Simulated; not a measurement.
A set of cells, compared by their band gap.

Cell A: Si (I-43m), 46 atoms in the cell, the relaxed perfect crystal repeated, atoms not moved again; this is a structure built by hand that this text hasn't matched to a measured one, k-point mesh 2×2×2 on the run's own vectors.

Cell B: Ge (I-43m), 23 atoms in the cell; this is a structure built by hand that this text hasn't matched to a measured one, k-point mesh 5×5×5 on the run's own vectors.
```
Ge
1.0
   -5.31712     5.31712     5.31712
    5.31712    -5.31712     5.31712
    5.31712     5.31712    -5.31712
Ge
23
Cartesian
  0.00000   0.00000   0.00000
  1.44098   1.44098   1.44098
  3.87614   3.87614   6.75810
  9.19327   1.44098  -1.44098
 -3.87614   3.87614   3.87614
  2.65856   5.31712   0.00000
  2.65856   0.00000   5.31712
  0.00000   2.65856   5.31712
  5.31712   2.65856   0.00000
  5.31712   0.00000   2.65856
  0.00000   5.31712   2.65856
  0.89858   0.89858   3.78604
  4.41854   4.41854  -1.53109
  4.41854   6.21571   1.53109
  6.21571   4.41854   1.53109
  3.78604   0.89858   0.89858
 -1.53109   4.41854   4.41854
  6.84821  -0.89858   0.89858
  1.53109   6.21571   4.41854
  0.89858   3.78604   0.89858
  4.41854  -1.53109   4.41854
  6.21571   1.53109   4.41854
 -0.89858   6.84821   0.89858
```

Computed with an electronic-structure code (plane waves, PAW), the program's default PAW set, cutoff 500 eV. The structures are at rest with PBE; other levels are single points on them. Neutral cells; Fermi-Dirac smearing of at most 0.05 eV in the solids, energies taken to zero width. The lattices are those relaxed with PBE, so at other levels the solids can be strained. Larger cells are relaxed from a start prepared with the learned potential CHGNet, on a coarser mesh till forces fall under 0.03 eV/Å, which some starts already meet. No structure search was made; lower ones may exist. Spin-orbit coupling is left out. A dispersion term ran beside these levels; it doesn't touch the electrons. Gaps are highest filled to lowest empty Kohn-Sham level on the run's k-point mesh, states of defects and surfaces included; edges off the mesh make the true gap smaller, and under 0.08 eV counts as none; a gap is called direct where the least direct separation is within 0.02 eV of it.

**Question.** What does r2SCAN give for the band gap of each cell (eV)?

**Answer.** 
```csv
system,r2SCAN
A,1.61
B,1.23
```

With r2SCAN the value of A exceeds that of B by 0.38 eV.

The program is a quantum-chemistry and plane-wave code.
